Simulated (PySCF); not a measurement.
Gas-phase reaction: AlI3 + Al2O2 ⇌ 3 AlI + 2 O

Method: PySCF energies plus ideal-gas RRHO corrections (1 bar). 'Table' is the NASA 1993 thermochemical table (part measured, part estimated). After a fit of one offset per element over all species, the range-separated, M06-2X, PBE0/def2-QZVP and CCSD(T)/def2-TZVPP enthalpies, where run, lie to one side of the table for Al2O2 (+36 kJ/mol): a fault of the table's entry, another state or a shared error of the levels is possible; this was not checked at source. † marks an energy on the PBE0/def2-TZVP geometry and frequencies. CCSD(T) freezes the core. Open shells (unrestricted): O (multiplicity 3); the rest are closed-shell singlets. Spin-orbit splitting is ignored; it lowers the true energy and changes the entropy of O. I: scalar-relativistic def2 core potential, no spin-orbit coupling. CCSD(T) isn't extrapolated to the basis-set limit. Strong static correlation: Al2O2. The table's entry may be an old estimate for AlI3, Al2O2, AlI (not checked at source). Warning, large T1 diagnostic: Al2O2 (CCSD(T)/def2-SVP†).

CCSD(T)/def2-SVP† gives ΔH°(298 K) = 1156.6 kJ.

Question: What does ωB97X-V/def2-TZVP† give, and where does the table lie?

Answer: ωB97X-V/def2-TZVP†: 1239.2 kJ. Table: 1290.0 kJ.
